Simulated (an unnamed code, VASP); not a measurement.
# Sn7GeTe8 in two plane-wave programs, part 2 of 2

Wanted: the spread between two codes on one cell, functional and k mesh. The cell is taken from a series of runs on this material, whose earlier steps may have relaxed, scaled, displaced or heated it; both programs get it as it stands.

VASP 6.6.1 and the unnamed code.

So far: The starting structure; the unnamed code: relaxation of cell and atoms, PBEsol.

**3. VASP: relaxation of cell and atoms, PBEsol**

Level of this step: PBEsol; plane waves and PAW (Te, Sn_d, Ge_d) (VASP).

The same cell, functional, mesh and smearing now go to VASP, with its own data sets.

Lines of VASP's logs that name or quote its potential files are left out.

INCAR reads:

```
SYSTEM = Sn7GeTe8
PREC = Accurate
ENCUT = 500
EDIFF = 1E-07
NELM = 120
ISMEAR = -1
SIGMA = 0.02
LREAL = .FALSE.
ALGO = Normal
GGA = PS
NBANDS = 99
LORBIT = 11
LWAVE = .FALSE.
LCHARG = .FALSE.
ISIF = 3
IBRION = 2
NSW = 80
EDIFFG = -0.005
LASPH = .TRUE.
GGA_COMPAT = .FALSE.
NELMIN = 4
KPAR = 4
```

POSCAR reads:

```
Sn7GeTe8
1.0
    0.0000000000      6.2625000000      6.2625000000
    6.2625000000      0.0000000000      6.2625000000
    6.2625000000      6.2625000000      0.0000000000
Te Sn Ge
8 7 1
Direct
    0.2500000000      0.2500000000      0.2500000000
    0.2500000000      0.2500000000      0.7500000000
    0.2500000000      0.7500000000      0.2500000000
    0.2500000000      0.7500000000      0.7500000000
    0.7500000000      0.2500000000      0.2500000000
    0.7500000000      0.2500000000      0.7500000000
    0.7500000000      0.7500000000      0.2500000000
    0.7500000000      0.7500000000      0.7500000000
    0.0000000000      0.0000000000      0.0000000000
    0.0000000000      0.0000000000      0.5000000000
    0.0000000000      0.5000000000      0.0000000000
    0.0000000000      0.5000000000      0.5000000000
    0.5000000000      0.0000000000      0.0000000000
    0.5000000000      0.0000000000      0.5000000000
    0.5000000000      0.5000000000      0.0000000000
    0.5000000000      0.5000000000      0.5000000000
```

KPOINTS reads:

```
Automatic mesh
0
Gamma
4 4 4
0 0 0
```

Potentials, in the order of the species: Te, Sn_d and Ge_d (PBE family, release 64).

Command:

```sh
$ mpirun -np 4 vasp_std
```

Numbers of over 12 decimals in the logs are rounded to 6 here.

Log:

```text
[banner, memory and clock lines left out]
running    4 mpi-ranks, on    1 nodes
 distrk:  each k-point on    1 cores,    4 groups
 distr:  one band on    1 cores,    1 groups

 POSCAR found type information on POSCAR TeSnGe
 POSCAR found :  3 types and      16 ions
|                                                                             |
|               ----> ADVICE to this user running VASP <----                  |
|                                                                             |
|     You enforced a specific xc type in the INCAR file but a different       |
|     [... a line on the potential file left out ...]
|     I HOPE YOU KNOW WHAT YOU ARE DOING!                                     |
|                                                                             |

 LDA part: xc-table for (Slater+PW92), standard interpolation
 POSCAR, INCAR and KPOINTS ok, starting setup
 FFT: planning ... GRIDC
 FFT: planning ... GRID_SOFT
 FFT: planning ... GRID
 WAVECAR not read
 entering main loop
       N       E                     dE             d eps       ncg     rms          rms(c)
DAV:   1     0.178397725040E+04    0.17840E+04   -0.66722E+04  1867   0.205E+03
DAV:   2     0.304249906693E+03   -0.14797E+04   -0.14257E+04  1584   0.637E+02
DAV:   3    -0.325165917549E+02   -0.33677E+03   -0.31780E+03  1768   0.219E+02
DAV:   4    -0.658708488192E+02   -0.33354E+02   -0.32495E+02  1880   0.689E+01
DAV:   5    -0.671707435622E+02   -0.12999E+01   -0.12928E+01  1984   0.141E+01    0.130E+01
DAV:   6    -0.668117544756E+02    0.35899E+00   -0.10060E+00  2090   0.416E+00    0.905E+00
DAV:   7    -0.668149525820E+02   -0.31981E-02   -0.57578E-01  1856   0.235E+00    0.977E-01
DAV:   8    -0.667951482297E+02    0.19804E-01   -0.95195E-02  1848   0.129E+00    0.899E-01
DAV:   9    -0.667959941727E+02   -0.84594E-03   -0.95377E-03  2080   0.292E-01    0.124E-01
DAV:  10    -0.667959755521E+02    0.18621E-04   -0.82147E-04  2048   0.124E-01    0.643E-02
DAV:  11    -0.667959961569E+02   -0.20605E-04   -0.10609E-04  1960   0.356E-02    0.313E-02
DAV:  12    -0.667959936801E+02    0.24768E-05   -0.16874E-05  2008   0.184E-02    0.104E-02
DAV:  13    -0.667959930046E+02    0.67548E-06   -0.22984E-06  1760   0.571E-03    0.699E-03
DAV:  14    -0.667959933754E+02   -0.37076E-06   -0.17986E-07  1237   0.182E-03    0.127E-03
DAV:  15    -0.667959933549E+02    0.20478E-07   -0.28477E-08   976   0.804E-04
   1 F= -.66795993E+02 E0= -.66795403E+02  d E =-.667960E+02
[...]
2 F= -.66832204E+02 E0= -.66831617E+02  d E =-.362110E-01
[...]
3 F= -.66849231E+02 E0= -.66848652E+02  d E =-.532374E-01
[...]
4 F= -.66870900E+02 E0= -.66870335E+02  d E =-.216692E-01
[...]
5 F= -.66883800E+02 E0= -.66883263E+02  d E =-.345690E-01
[...]
6 F= -.66883813E+02 E0= -.66883277E+02  d E =-.345819E-01
 curvature:  -1.57 expect dE=-0.848E-03 dE for cont linesearch -0.361E-07
 trial: gam=-0.06592 g(F)=  0.432E-04 g(S)=  0.498E-03 ort =-0.496E-04 (trialstep = 0.725E+00)
 search vector abs. value=  0.101E-02
 bond charge predicted
       N       E                     dE             d eps       ncg     rms          rms(c)
DAV:   1    -0.668856878637E+02   -0.18752E-02   -0.45292E-02  1963   0.132E+00    0.240E-01
DAV:   2    -0.668844554083E+02    0.12325E-02   -0.27341E-03  1954   0.334E-01    0.107E-01
DAV:   3    -0.668841098686E+02    0.34554E-03   -0.78586E-04  2069   0.176E-01    0.264E-02
DAV:   4    -0.668840843140E+02    0.25555E-04   -0.43845E-05  2066   0.287E-02    0.212E-02
DAV:   5    -0.668840782848E+02    0.60292E-05   -0.29823E-06  1858   0.629E-03    0.128E-02
DAV:   6    -0.668840742120E+02    0.40728E-05   -0.17428E-06  1722   0.771E-03    0.101E-03
DAV:   7    -0.668840741327E+02    0.79290E-07   -0.83858E-08   924   0.122E-03
   7 F= -.66884074E+02 E0= -.66883537E+02  d E =-.261435E-03
 trial-energy change:   -0.000261  1 .order   -0.000257   -0.000395   -0.000120
 step:   1.0069(harm=  1.0418)  dis= 0.00246  next Energy=   -66.884098 (dE=-0.285E-03)
 reached required accuracy - stopping structural energy minimisation
```

OUTCAR, selected parts (step 3):

```text
ion  position               nearest neighbor table
   1  0.250  0.250  0.250-  10 3.13  11 3.13  12 3.13  13 3.13  14 3.13  15 3.13
   2  0.250  0.250  0.750-   9 3.13  11 3.13  12 3.13  13 3.13  14 3.13  16 3.13
   3  0.250  0.750  0.250-   9 3.13  10 3.13  12 3.13  13 3.13  15 3.13  16 3.13
   4  0.250  0.750  0.750-   9 3.13  10 3.13  11 3.13  14 3.13  15 3.13  16 3.13
   5  0.750  0.250  0.250-   9 3.13  10 3.13  11 3.13  14 3.13  15 3.13  16 3.13
   6  0.750  0.250  0.750-   9 3.13  10 3.13  12 3.13  13 3.13  15 3.13  16 3.13
   7  0.750  0.750  0.250-   9 3.13  11 3.13  12 3.13  13 3.13  14 3.13  16 3.13
   8  0.750  0.750  0.750-  10 3.13  11 3.13  12 3.13  13 3.13  14 3.13  15 3.13
   9  0.000  0.000  0.000-   2 3.13   3 3.13   4 3.13   5 3.13   6 3.13   7 3.13
  10  0.000  0.000  0.500-   1 3.13   3 3.13   4 3.13   5 3.13   6 3.13   8 3.13
  11  0.000  0.500  0.000-   1 3.13   2 3.13   4 3.13   5 3.13   7 3.13   8 3.13
  12  0.000  0.500  0.500-   1 3.13   2 3.13   3 3.13   6 3.13   7 3.13   8 3.13
  13  0.500  0.000  0.000-   1 3.13   2 3.13   3 3.13   6 3.13   7 3.13   8 3.13
  14  0.500  0.000  0.500-   1 3.13   2 3.13   4 3.13   5 3.13   7 3.13   8 3.13
  15  0.500  0.500  0.000-   1 3.13   3 3.13   4 3.13   5 3.13   6 3.13   8 3.13
  16  0.500  0.500  0.500-   2 3.13   3 3.13   4 3.13   5 3.13   6 3.13   7 3.13

  LATTYP: Found a face centered cubic cell.
 ALAT       =    12.5250000000

 Subroutine GETGRP returns: Found 48 space group operations
 (whereof 48 operations were pure point group operations)

The static configuration has the point symmetry O_h .

 Found      8 irreducible k-points:

   k-points           NKPTS =      8   k-points in BZ     NKDIM =      8   number of bands    NBANDS=     99

   dimension x,y,z NGX =    70 NGY =   70 NGZ =   70
   dimension x,y,z NGXF=   140 NGYF=  140 NGZF=  140

   ENCUT  =  500.0 eV  36.75 Ry    6.06 a.u.  16.15 16.15 16.15*2*pi/ulx,y,z

   NELECT =     160.0000    total number of electrons

 k-points in reciprocal lattice and weights: Automatic mesh
   0.00000000  0.00000000  0.00000000       0.016
   0.25000000  0.00000000  0.00000000       0.125
   0.50000000  0.00000000  0.00000000       0.062
   0.25000000  0.25000000  0.00000000       0.094
   0.50000000  0.25000000  0.00000000       0.375
  -0.25000000  0.25000000  0.00000000       0.188
   0.50000000  0.50000000  0.00000000       0.047
  -0.25000000  0.50000000  0.25000000       0.094

 average (electrostatic) potential at core
       1 -87.6820       2 -87.6691       3 -87.6691       4 -87.6691       5 -87.6691
       6 -87.6691       7 -87.6691       8 -87.6820       9-100.4394      10-100.3348
      11-100.3348      12-100.3348      13-100.3348      14-100.3348      15-100.3348
      16 -72.7735

 E-fermi :   6.8358

 k-point     1 :       0.0000    0.0000    0.0000
  band No.  band energies     occupation
    ...
     77       6.4914      2.00000
     78       6.7951      1.76899
     79       6.7951      1.76899
     80       6.7951      1.76898
     81       6.8485      0.69308
     82       7.0589      0.00003
     83       7.0589      0.00003
     84       7.0589      0.00003
     85       7.0973      0.00000
     86       7.0973      0.00000
    ...

 k-point     2 :       0.2500    0.0000    0.0000
  band No.  band energies     occupation
    ...
     76       5.2039      2.00000
     77       5.3346      2.00000
     78       5.5914      2.00000
     79       5.5914      2.00000
     80       6.4073      2.00000
     81       7.4964      0.00000
     82       7.4964      0.00000
     83       7.5291      0.00000
     84       7.9008      0.00000
     85       7.9008      0.00000
    ...

 k-point     3 :       0.5000    0.0000    0.0000
  band No.  band energies     occupation
    ...
     76       4.8299      2.00000
     77       4.8561      2.00000
     78       4.8561      2.00000
     79       5.7920      2.00000
     80       6.0198      2.00000
     81       8.3260      0.00000
     82       8.3260      0.00000
     83       8.4344      0.00000
     84       8.4516      0.00000
     85       8.4516      0.00000
    ...

  Total        0.0696325      0.0696325      0.0696325      0.0000000      0.0000000      0.0000000
  in kB        0.2292043      0.2292043      0.2292043      0.0000000      0.0000000      0.0000000
  external PRESSURE =       0.2292043 kB  Pullay stress =       0.0000000 kB

  energy-cutoff  :      500.00
  volume of cell :      486.74
      direct lattice vectors                 reciprocal lattice vectors
     0.000000000  6.243429122  6.243429122    -0.080084196  0.080084196  0.080084196
     6.243429122 -0.000000000  6.243429122     0.080084196 -0.080084196  0.080084196
     6.243429122  6.243429122 -0.000000000     0.080084196  0.080084196 -0.080084196

 POSITION                                       TOTAL-FORCE (eV/Angst)
 -----------------------------------------------------------------------------------
      3.12171      3.12171      3.12171         0.000000      0.000000      0.000000
      6.24343      6.24343      3.20056         0.000000      0.000000     -0.003910
      6.24343      3.20056      6.24343         0.000000     -0.003910      0.000000
      9.28629      6.24343      6.24343         0.003910      0.000000     -0.000000
      3.20056      6.24343      6.24343        -0.003910      0.000000      0.000000
      6.24343      9.28629      6.24343         0.000000      0.003910     -0.000000
      6.24343      6.24343      9.28629         0.000000      0.000000      0.003910
      9.36514      9.36514      9.36514        -0.000000     -0.000000     -0.000000
      0.00000     -0.00000      0.00000         0.000000      0.000000      0.000000
      3.12171      3.12171     -0.00000         0.000000      0.000000      0.000000
      3.12171     -0.00000      3.12171         0.000000      0.000000     -0.000000
      6.24343      3.12171      3.12171         0.000000     -0.000000     -0.000000
      0.00000      3.12171      3.12171         0.000000     -0.000000      0.000000
      3.12171      6.24343      3.12171         0.000000     -0.000000     -0.000000
      3.12171      3.12171      6.24343        -0.000000      0.000000     -0.000000
      6.24343      6.24343      6.24343         0.000000     -0.000000     -0.000000
 -----------------------------------------------------------------------------------
    total drift:                               -0.000000      0.000000     -0.000000

  FREE ENERGIE OF THE ION-ELECTRON SYSTEM (eV)
  ---------------------------------------------------
  free  energy   TOTEN  =       -66.8840741327 eV

  energy  without entropy=      -66.8829988811  energy(sigma->0) =      -66.88353651

 reached required accuracy - stopping structural energy minimisation

 total charge
# of ion       s       p       d       tot
------------------------------------------
    1        1.386   1.962   0.033   3.381
    2        1.386   1.950   0.031   3.368
    3        1.386   1.950   0.031   3.368
    4        1.386   1.950   0.031   3.368
    5        1.386   1.950   0.031   3.368
    6        1.386   1.950   0.031   3.368
    7        1.386   1.950   0.031   3.368
    8        1.386   1.962   0.033   3.381
    9        1.364   0.718   9.978  12.060
   10        1.357   0.761   9.991  12.109
   11        1.357   0.761   9.991  12.109
   12        1.357   0.761   9.991  12.109
   13        1.357   0.761   9.991  12.109
   14        1.357   0.761   9.991  12.109
   15        1.357   0.761   9.991  12.109
   16        1.337   0.726  10.006  12.069
--------------------------------------------------
tot         21.929  21.634  80.185 123.748

[... 3 further parts left out ...]
```

CONTCAR:

```
Sn7GeTe8
   1.00000000000000
     0.0000000000000000    6.2434291216675479    6.2434291216675479
     6.2434291216675479   -0.0000000000000000    6.2434291216675479
     6.2434291216675479    6.2434291216675479   -0.0000000000000000
  Te              Sn              Ge
     8     7     1
Direct
     0.2500000000000000    0.2500000000000000    0.2500000000000000
     0.2563145360571307    0.2563145360571307    0.7436854639428694
     0.2563145360571307    0.7436854639428694    0.2563145360571307
     0.2563145360571307    0.7436854639428694    0.7436854639428694
     0.7436854639428694    0.2563145360571307    0.2563145360571307
     0.7436854639428694    0.2563145360571307    0.7436854639428694
     0.7436854639428694    0.7436854639428694    0.2563145360571307
     0.7500000000000000    0.7500000000000000    0.7500000000000000
     0.0000000000000000    0.0000000000000000    0.0000000000000000
     0.0000000000000000    0.0000000000000000    0.5000000000000000
     0.0000000000000000    0.5000000000000000    0.0000000000000000
     0.0000000000000000    0.5000000000000000    0.5000000000000000
     0.5000000000000000    0.0000000000000000    0.0000000000000000
     0.5000000000000000    0.0000000000000000    0.5000000000000000
     0.5000000000000000    0.5000000000000000    0.0000000000000000
     0.5000000000000000    0.5000000000000000    0.5000000000000000
```

**4. Side by side**

Known differences besides the potentials themselves: the data sets hold 240 valence electrons in the unnamed code (on its PAW soft_1 files) and 160 in VASP; the cutoff is 600 eV in the unnamed code and 500 eV in VASP; the unnamed code makes its cores anew for this functional, VASP keeps those of its PBE data sets; the unnamed code adds a Pulay correction to the stress that steers its cell, VASP none. Total energies have different zeros and are not compared.

The two programs side by side:

```csv
quantity,unnamed code,VASP,difference
volume (Å³),486.94,486.74,+0.04 %
"edge a after relaxation, in the typed setting (Å)",8.831,8.829,+0.01 %
```

**5. What came out**

```yaml
difference_in_volume_relaxation_of_cell_and_atoms_pbesol: 0.040 %
```

**Reading.** The difference in volume is 0.040 % (relaxation of cell and atoms, PBEsol), within the 1.2 % picked in this series as the mark of a large difference, as far as the stopping tolerances let one tell. The data sets hold unlike numbers of valence electrons (240 in the unnamed code and 160 in VASP), so part of the differences may come from the potentials. 2 further pairs of this series are not shown here. How closely two codes agree says nothing of how well the functional describes the real material.

[Lines on the potential files, build, host, timing and source positions are cut from VASP's logs without a mark.]

[Logs are printed without paths, hosts, clocks, repeated set-up lines and the standing remarks that a program may print on its own settings, such as how far it seeks lower states.]

[Hosts, paths, dates, database ids (printed as entryN), source tags and the programs' standing remarks are cut or masked in the printed files.]

[VASP runs that did not converge can be left out without a line of their own.]
